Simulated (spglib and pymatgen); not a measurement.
Space group Cmcm (No. 63); a = 4.2534 Å, b = 15.8344 Å, c = 6.7053 Å, α = 90.00°, β = 90.00°, γ = 90.00°

```
atom  site  symmetry       x       y       z
----  ----  --------  ------  ------  ------
Ce      4c       m2m  0.0000  0.3857  0.2500
Al      4c       m2m  0.0000  0.5720  0.2500
Al      4a     2/m..  0.0000  0.0000  0.0000
Al      8f       m..  0.0000  0.1844  0.0527
Pd      4c       m2m  0.0000  0.7239  0.2500
```

**Question.** How many optical modes are there at Γ, of which symmetry, and which show in IR and Raman spectra?

**Answer.** Point group mmm, 12 atoms in the primitive cell, 36 modes. Γ = 5Ag + 4B1g + B2g + 5B3g + 2Au + 7B1u + 7B2u + 5B3u. Acoustic: B1u + B2u + B3u. IR active: 6B1u + 6B2u + 4B3u. Raman active: 5Ag + 4B1g + B2g + 5B3g. Silent: 2Au. (Labels as in phonopy's character tables, standard setting.)

Structure: Materials Project mp-1213792, relaxed with DFT. Analysis: spglib and pymatgen, 0.01 Å.
